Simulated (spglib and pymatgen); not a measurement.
Total pair distribution g(r) of the ideal crystal, all pairs weighted alike, broadened by a Gaussian of σ = 0.08 Å:

| r (Å) | g(r) |
|---|---|
| 2.4 | 0.00 |
| 2.5 | 0.01 |
| 2.6 | 0.20 |
| 2.7 | 1.29 |
| 2.8 | 2.73 |
| 2.9 | 2.38 |
| 3.0 | 1.84 |
| 3.1 | 1.69 |
| 3.2 | 1.25 |
| 3.3 | 1.97 |
| 3.4 | 2.60 |
| 3.5 | 1.68 |
| 3.6 | 1.07 |
| 3.7 | 1.62 |
| 3.8 | 1.29 |
| 3.9 | 0.52 |
| 4.0 | 0.38 |
| 4.1 | 0.37 |
| 4.2 | 0.46 |
| 4.3 | 0.46 |
| 4.4 | 0.30 |
| 4.5 | 0.20 |
| 4.6 | 0.42 |
| 4.7 | 0.94 |
| 4.8 | 1.51 |
| 4.9 | 1.41 |
| 5.0 | 1.17 |
| 5.1 | 0.97 |
| 5.2 | 0.67 |
| 5.3 | 0.41 |
| 5.4 | 0.40 |
| 5.5 | 1.10 |
| 5.6 | 1.59 |
| 5.7 | 1.35 |
| 5.8 | 1.46 |
| 5.9 | 1.31 |
| 6.0 | 1.30 |

**Question.** Pick the candidate that matches the pair distribution.
A. Dy2SnAu2, P4₂/mnm (No. 136), a = b = 7.9222 Å, c = 7.5665 Å, α = β = γ = 90.00°
B. Sr2(GaAu2)3, R-3c, hexagonal axes (No. 167), a = b = 8.5631 Å, c = 22.3592 Å, α = β = 90.00°, γ = 120.00°
C. Sr3Sn3Au8, Pnnm (No. 58), a = 9.8033 Å, b = 14.2698 Å, c = 4.8056 Å, α = β = γ = 90.00°
D. Sr4In13Au9, P-6m2 (No. 187), a = b = 12.7325 Å, c = 4.4993 Å, α = β = 90.00°, γ = 120.00°

**Answer.** C, Sr3Sn3Au8, Pnnm (No. 58), a = 9.8033 Å, b = 14.2698 Å, c = 4.8056 Å, α = β = γ = 90.00°

Other candidates: Dy2SnAu2, DFT-relaxed, Materials Project mp-1105466; Sr2(GaAu2)3, DFT-relaxed, Materials Project mp-1191197; Sr4In13Au9, DFT-relaxed, Materials Project mp-570807.

Structure: Materials Project mp-1194481, relaxed with DFT. (spglib and pymatgen; tolerance 0.01 Å.)
